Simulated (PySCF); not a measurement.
Gas-phase reaction: H2S + 5 SiF3 → 2 SiHF + 3 SiF4 + SF

Energies from PySCF (xtb for GFN2), thermal terms from the rigid-rotor harmonic-oscillator model, ideal gas at 1 bar. † marks an energy on the PBE0/def2-TZVP geometry and frequencies; other levels use their own. CCSD(T) freezes the core. Open shells (unrestricted): SiF3 (multiplicity 2), SF (multiplicity 2, electronic degeneracy 4); the rest are closed-shell singlets. GFN2 has no spin-polarisation term. Spin-orbit splitting is ignored; it lowers the true energy and changes the entropy of SF. B3LYP is the form with VWN-RPA correlation. SiHF: computed as isolated molecules; such fragments, hydroxides, amides, oligomers or adducts are transient or little studied in the gas. CCSD(T) isn't extrapolated to the basis-set limit; its ΔH°(298 K) is -162.7 kJ in def2-SVP and -140.0 kJ in def2-TZVPP. The harmonic model lacks anharmonicity and excited electronic states, which grow with temperature; levels with a mode under 35 cm⁻¹ are left out.

ΔH° and ΔS° at 298 K: B3LYP/def2-TZVP† -107 kJ, -63 J/K; CCSD(T)/def2-TZVPP† -140 kJ, -63 J/K; GFN2-xTB -405 kJ, -53 J/K; PBE0/def2-SVP† -86 kJ, -63 J/K.

Question: With the heat capacities included, give log10 K (1 bar) at 800, 1200, 1400, 1800, 2500 K from B3LYP/def2-TZVP†, CCSD(T)/def2-TZVPP†, GFN2-xTB, PBE0/def2-SVP†.

Answer: 
```json
[
 {"T (K)": "800", "B3LYP/def2-TZVP†": "3.7", "CCSD(T)/def2-TZVPP†": "5.8", "GFN2-xTB": "23.7", "PBE0/def2-SVP†": "2.3"},
 {"T (K)": "1200", "B3LYP/def2-TZVP†": "1.4", "CCSD(T)/def2-TZVPP†": "2.8", "GFN2-xTB": "14.9", "PBE0/def2-SVP†": "0.5"},
 {"T (K)": "1400", "B3LYP/def2-TZVP†": "0.8", "CCSD(T)/def2-TZVPP†": "2.0", "GFN2-xTB": "12.4", "PBE0/def2-SVP†": "0.0"},
 {"T (K)": "1800", "B3LYP/def2-TZVP†": "-0.1", "CCSD(T)/def2-TZVPP†": "0.9", "GFN2-xTB": "9.1", "PBE0/def2-SVP†": "-0.7"},
 {"T (K)": "2500", "B3LYP/def2-TZVP†": "-0.9", "CCSD(T)/def2-TZVPP†": "-0.2", "GFN2-xTB": "5.8", "PBE0/def2-SVP†": "-1.3"}
]
```
